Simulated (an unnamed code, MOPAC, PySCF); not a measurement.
Species: cyanogen, C₂N₂, charge 0, multiplicity 1. SMILES: N#CC#N
Geometry from a B3LYP-D3(BJ)/def2-TZVP (unnamed code) optimisation:
```xyz
4

N      0.0000     0.0000    -1.8403
C      0.0000     0.0000    -0.6880
C      0.0000     0.0000     0.6880
N      0.0000     0.0000     1.8403
```

Unscaled harmonic wavenumbers (cm⁻¹) in rising order, each level at the stationary point that it reaches from this structure (no distance between atoms moves by over 0.3 Å); the order of modes can differ between levels, and a negative number is imaginary. B3LYP-D3(BJ)/def2-TZVP (PySCF, at the structure above): 254, 254, 556, 556, 885, 2268, 2432.

AM1 (MOPAC): 304, 304, 711, 711, 1052, 2462, 2660. Zero-point energy 11.7 against 10.3 kcal/mol; where all levels lie over 400 cm⁻¹, the wavenumbers are on average 1.185 times those of B3LYP-D3(BJ)/def2-TZVP.

PM6 (MOPAC): 289, 289, 681, 681, 964, 2307, 2462. Zero-point energy 11.0 against 10.3 kcal/mol; where all levels lie over 400 cm⁻¹, the wavenumbers are on average 1.114 times those of B3LYP-D3(BJ)/def2-TZVP.

HF/3-21G (unnamed code): 340, 340, 806, 806, 942, 2507, 2736. Zero-point energy 12.1 against 10.3 kcal/mol; where all levels lie over 400 cm⁻¹, the wavenumbers are on average 1.239 times those of B3LYP-D3(BJ)/def2-TZVP.

B3LYP/6-31G* (unnamed code): 255, 255, 564, 564, 891, 2276, 2442. Zero-point energy 10.4 against 10.3 kcal/mol; where all levels lie over 400 cm⁻¹, the wavenumbers are on average 1.009 times those of B3LYP-D3(BJ)/def2-TZVP.
